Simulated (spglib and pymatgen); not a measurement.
The cell below is in an arbitrary setting: basis, origin, orientation and order of atoms are not standard.

```yaml
crystal:
  lattice:
    - [4.86969, 0.00000, 7.40571]
    - [-2.43484, 4.21728, 0.00000]
    - [2.43484, -4.21728, 7.40571]
  atoms:
    - { symbol: Bi, position: [0.95412, 0.55376, 0.54022] }
    - { symbol: Bi, position: [0.28745, 0.36793, 0.68773] }
    - { symbol: Mg, position: [0.95412, 0.15166, 0.13812] }
    - { symbol: Mg, position: [0.28745, 0.77003, 0.08983] }
    - { symbol: Sm, position: [0.62078, 0.46085, 0.11397] }
```

**Question.** Determine the space group and list the independent atoms.

**Answer.** Trigonal, point group -3m, Pearson symbol hP5; the primitive cell holds 5 atoms. Sites, in one of the equivalent choices of origin:

Space group P-3m1 (No. 164); a = 4.8697 Å, b = 4.8697 Å, c = 7.4057 Å, α = 90.00°, β = 90.00°, γ = 120.00°

| atom | site | symmetry | x | y | z |
|---|---|---|---|---|---|
| Sm | 1a | -3m. | 0.0000 | 0.0000 | 0.0000 |
| Mg | 2d | 3m. | 0.3333 | 0.6667 | 0.3575 |
| Bi | 2d | 3m. | 0.6667 | 0.3333 | 0.2404 |

Structure: Materials Project mp-1068021, relaxed with DFT. Analysis: spglib and pymatgen, 0.01 Å.
